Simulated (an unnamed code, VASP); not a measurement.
# CdInI3 in two plane-wave programs, part 2 of 2

Wanted: the spread between two codes on one cell, functional and k mesh. The cell is generated by rule, not measured, and may not be a known phase. The cell is taken from a series of runs on this material, whose earlier steps may have relaxed, scaled, displaced or heated it; both programs get it as it stands.

VASP 6.6.1 and the unnamed code.

So far: Set-up; VASP: relaxation of cell and atoms, PBEsol, pair 1; the unnamed code: relaxation of cell and atoms, PBEsol, pair 1.

**4. Differences**

Known differences besides the potentials themselves: the data sets hold 84 valence electrons in the unnamed code (on its PAW soft_1 files) and 46 in VASP; the cutoff is 420 eV in the unnamed code and 500 eV in VASP; the unnamed code makes its cores anew for this functional, VASP keeps those of its PBE data sets; the unnamed code adds a Pulay correction to the stress that steers its cell, VASP none. Total energies have different zeros and are not compared.

Both answers:

| quantity | unnamed code | VASP | difference |
| --- | --- | --- | --- |
| volume (Å³) | 200.35 | 201.06 | -0.35 % |
| edge a after relaxation, in the typed setting (Å) | 5.821 | 5.826 | -0.09 % |
| edge b after relaxation, in the typed setting (Å) | 5.870 | 5.878 | -0.13 % |

**5. The unnamed code: relaxation of cell and atoms, PBEsol, pair 2**

The relaxed volume is the usual yardstick between codes: in a stiff, nearly cubic crystal its relative difference is about their pressure difference at one cell divided by the bulk modulus. This pair takes another cell of the material, with 10 atoms against 5 for the pair before.

The cell is taken from a series of runs on this material, whose earlier steps may have relaxed, scaled, displaced or heated it; both programs get it as it stands.

input.yaml reads:

```yaml
crystal:
  lattice:
    - [-4.1348774998, 4.1348774998, 5.8475496783]
    - [4.1348774998, -4.1348774998, 5.8475496783]
    - [4.1348774998, 4.1348774998, -5.8475496783]
  atoms:
    - { symbol: In, position: [0.1727354595, 0.1727354595, 0.0] }
    - { symbol: In, position: [0.8272645405, 0.8272645405, 0.0] }
    - { symbol: Cd, position: [0.5, 0.0, 0.5] }
    - { symbol: Cd, position: [0.0, 0.5, 0.5] }
    - { symbol: I, position: [0.7627670817, 0.2372329183, 0.0] }
    - { symbol: I, position: [0.2372329183, 0.7627670817, 0.0] }
    - { symbol: I, position: [0.25, 0.75, 0.5] }
    - { symbol: I, position: [0.75, 0.25, 0.5] }
    - { symbol: I, position: [0.7627670817, 0.7627670817, 0.5255341634] }
    - { symbol: I, position: [0.2372329183, 0.2372329183, 0.4744658366] }
kpoints:
  mp_grid: { grid: [6, 6, 6] }
hamiltonian:
  xc: pbesol
  pseudopotentials: { kind: paw, paw: { folder: soft_1 }, xc_functional: pbe }
scf:
  occupations: { method: methfessel_paxton, width: 0.2 }
output:
  forces: true
  stress: true
  eigenvalues: true
relax:
  adjacent_minimum: "off"
  f_tol: 0.001
  max_steps: 60
  cell: { stress_tol: 0.01 }
```

The run is started by

```
$ dft run input.yaml --threads 4 --pin off --max-ram 16384MiB --backend cpu --events-out ev --progress --plain --runs-dir out
```

Numbers of over 12 decimals in the logs are rounded to 6 here.

Log:

```text
[...]
Crystal: 10 atoms, lattice volume = 399.907 Å³
Basis set: ecut = 420 eV, 7799 PW (Γ), exchange–correlation on 120×120×120 points (8 copies of the dense FFT grid, shifted against one another)
Bands: 101, of which v1, the nominal top of the filled ones, is band 84 counted from 1 (83 counted from 0)
Symmetry: 16 space group operations
[...]
k-points: 30 of 216
[...]
- { symbol: In, position: [0.827189, 0.827189, 0] }
    - { symbol: Cd, position: [0.5, 0, 0.5] }
    - { symbol: Cd, position: [0, 0.5, 0.5] }
    - { symbol: I, position: [0.762822, 0.237178, 0.0] }
    - { symbol: I, position: [0.237178, 0.762822, 0.0] }
    - { symbol: I, position: [0.25, 0.75, 0.5] }
    - { symbol: I, position: [0.75, 0.25, 0.5] }
    - { symbol: I, position: [0.762822, 0.762822, 0.525645] }
    - { symbol: I, position: [0.237178, 0.237178, 0.474355] }
[key lines of the parts left out:]
SCF converged after 6 iterations
Free energy (F): -72017.347015 eV
Fermi energy:    4.921749 eV
P = ⅓ Tr σ = -0.0011 GPa (-0.011 kbar)
```

Wall time 89 s (4 threads of Arm Neoverse V1, shared host); peak memory 1.6 GiB.

**6. VASP: relaxation of cell and atoms, PBEsol, pair 2**

The same cell, functional, mesh and smearing now go to VASP, with its own data sets.

INCAR reads:

```
SYSTEM = CdInI3
PREC = Accurate
ENCUT = 500
EDIFF = 1E-07
NELM = 120
ISMEAR = 1
SIGMA = 0.2
LREAL = .FALSE.
ALGO = Normal
GGA = PS
NBANDS = 57
LORBIT = 11
LWAVE = .FALSE.
LCHARG = .FALSE.
ISIF = 3
IBRION = 2
NSW = 80
EDIFFG = -0.005
LASPH = .TRUE.
GGA_COMPAT = .FALSE.
NELMIN = 4
KPAR = 2
```

POSCAR reads:

```
CdInI3
1.0
   -4.1348770000      4.1348770000      5.8475500000
    4.1348770000     -4.1348770000      5.8475500000
    4.1348770000      4.1348770000     -5.8475500000
In Cd I
2 2 6
Direct
    0.1727354191      0.1727354191      0.0000000000
    0.8272644954      0.8272644954      0.0000000000
    0.5000000000      0.0000000000      0.5000000000
    0.0000000000      0.5000000000      0.5000000000
    0.7627670666      0.2372329334      0.0000000000
    0.2372329334      0.7627670666      0.0000000000
    0.2500000000      0.7500000000      0.5000000000
    0.7500000000      0.2500000000      0.5000000000
    0.7627670666      0.7627670666      0.5255341332
    0.2372329334      0.2372329334      0.4744658668
```

KPOINTS reads:

```
Automatic mesh
0
Gamma
6 6 6
0 0 0
```

The projector-augmented-wave data sets are In_d, Cd and I (PBE family, release 64).

The run is started by

```
$ mpirun -np 2 vasp_std
```

Log:

```text
[banner, memory and clock lines left out]
running    2 mpi-ranks, on    1 nodes
[...]
[... a notice as in an earlier step ...]

|                                                                             |
|           W    W    AA    RRRRR   N    N  II  N    N   GGGG   !!!           |
|           W    W   A  A   R    R  NN   N  II  NN   N  G    G  !!!           |
|           W    W  A    A  R    R  N N  N  II  N N  N  G       !!!           |
|           W WW W  AAAAAA  RRRRR   N  N N  II  N  N N  G  GGG   !            |
|           WW  WW  A    A  R   R   N   NN  II  N   NN  G    G                |
|           W    W  A    A  R    R  N    N  II  N    N   GGGG   !!!           |
|                                                                             |
|     Inconsistent Bravais lattice types found for crystalline and            |
|     reciprocal lattice:                                                     |
|                                                                             |
[...]
LDA part: xc-table for (Slater+PW92), standard interpolation
 POSCAR, INCAR and KPOINTS ok, starting setup
[...]
entering main loop
       N       E                     dE             d eps       ncg     rms          rms(c)
DAV:   1     0.755381703732E+03    0.75538E+03   -0.37668E+04  3420   0.143E+03
DAV:   2     0.772399906453E+02   -0.67814E+03   -0.65117E+03  3656   0.348E+02
DAV:   3    -0.178939515659E+02   -0.95134E+02   -0.92077E+02  4264   0.142E+02
DAV:   4    -0.236356557543E+02   -0.57417E+01   -0.57261E+01  4120   0.346E+01
[...]
DAV:  15    -0.226859250446E+02    0.34817E-06   -0.11791E-06  3926   0.525E-03    0.521E-03
DAV:  16    -0.226859250143E+02    0.30257E-07   -0.19993E-06  3473   0.636E-03    0.145E-03
DAV:  17    -0.226859250034E+02    0.10874E-07   -0.35132E-07  3388   0.346E-03
   1 F= -.22685925E+02 E0= -.22695710E+02  d E =-.226859E+02
[... from here on, the cycles between the ionic steps are left out ...]
   2 F= -.22686275E+02 E0= -.22696065E+02  d E =-.350073E-03
   3 F= -.22686283E+02 E0= -.22696073E+02  d E =-.358250E-03
   4 F= -.22686303E+02 E0= -.22696095E+02  d E =-.199891E-04
   5 F= -.22686332E+02 E0= -.22696128E+02  d E =-.491333E-04
[...]
reached required accuracy - stopping structural energy minimisation
```

OUTCAR, selected parts (step 6):

```text
  Total       -0.0042611     -0.0042611      0.0255703      0.0000000      0.0000000      0.0000000
  in kB       -0.0170123     -0.0170123      0.1020895      0.0000000      0.0000000      0.0000000
  external PRESSURE =       0.0226883 kB  Pullay stress =       0.0000000 kB

 POSITION                                       TOTAL-FORCE (eV/Angst)
 -----------------------------------------------------------------------------------
      0.00000      0.00000      2.01913         0.000000      0.000000     -0.002936
      0.00000      0.00000      9.67662         0.000000      0.000000      0.002936
      0.00000      4.14194      0.00000        -0.000000      0.000000     -0.000000
      4.14194      0.00000      0.00000         0.000000      0.000000     -0.000000
     -2.17762      2.17762      5.84788        -0.003024      0.003024     -0.000000
      2.17762     -2.17762      5.84788         0.003024     -0.003024      0.000000
      4.14194     -0.00000      2.92394        -0.000000      0.000000     -0.000000
     -0.00000      4.14194      2.92394         0.000000      0.000000     -0.000000
      2.17762      2.17762      5.84788         0.003024      0.003024      0.000000
      1.96432      1.96432      0.00000        -0.003024     -0.003024     -0.000000
 -----------------------------------------------------------------------------------
    total drift:                                0.000000      0.000000      0.000510

  FREE ENERGIE OF THE ION-ELECTRON SYSTEM (eV)
  ---------------------------------------------------
  free  energy   TOTEN  =       -22.6863323863 eV

  energy  without entropy=      -22.7157195291  energy(sigma->0) =      -22.69612810

[... 1 part as in an earlier step ...]

[... 3 further parts left out ...]
[key lines of the parts left out:]
E-fermi :   1.7208
```

**7. Differences**

What differs besides the data sets and the points named for the pairs above, as far as they apply: the data sets hold 168 valence electrons in the unnamed code (on its PAW soft_1 files) and 92 in VASP. Total energies have different zeros and are not compared.

Compared:

| quantity | unnamed code | VASP | difference |
| --- | --- | --- | --- |
| volume (Å³) | 399.92 | 401.30 | -0.34 % |
| edge a after relaxation, in the typed setting (Å) | 8.268 | 8.277 | -0.11 % |

**8. Outcome**

| Quantity | Value |
| --- | --- |
| difference in volume (relaxation of cell and atoms, PBEsol, pair 1) | -0.35 % |
| difference in volume (relaxation of cell and atoms, PBEsol, pair 2) | -0.34 % |

The difference in volume is -0.35 % (relaxation of cell and atoms, PBEsol, pair 1), within the 1.2 % picked in this series as the mark of a large difference, as far as the stopping tolerances let one tell. The data sets hold unlike numbers of valence electrons (84 in the unnamed code and 46 in VASP and 168 in the unnamed code and 92 in VASP), so part of the differences may come from the potentials. 1 further pair of this series is not shown here. Such differences can come from data sets, numerical settings and the points named under the comparisons, not from the functional's error against experiment.

[Lines on the potential files, build, host, timing and source positions are cut from VASP's logs without a mark.]

[Logs are printed without paths, hosts, clocks, repeated set-up lines and the standing remarks that a program may print on its own settings, such as how far it seeks lower states.]

[Hosts, paths, dates, database ids (printed as entryN), source tags and the programs' standing remarks are cut or masked in the printed files.]

[VASP runs that did not converge can be left out without a line of their own.]
